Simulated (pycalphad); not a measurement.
Effect of Ni content in Cu-Ni

Computed with pycalphad from the COST 507 light-alloy database (1999), at 1 atm. The data set is of 1999 and partly superseded. Phase fractions are per mole of atoms. Diffusion is slow at the low end, where real alloys seldom reach equilibrium.

| alloy | liquidus (K) | first solid | solidus (K) | phases at 670 K |
|---|---|---|---|---|
| Cu-16.43Ni (at.%) | 1450 | FCC_A1 | 1420 | FCC_A1 1.00 |
| Cu-21.9Ni (at.%) | 1477 | FCC_A1 | 1439 | FCC_A1 1.00 |
| Cu-32.85Ni (at.%) | 1525 | FCC_A1 | 1477 | FCC_A1 1.00 |
| Cu-43.8Ni (at.%) | 1565 | FCC_A1 | 1513 | FCC_A1 1.00 |

FCC_A1 is fcc.
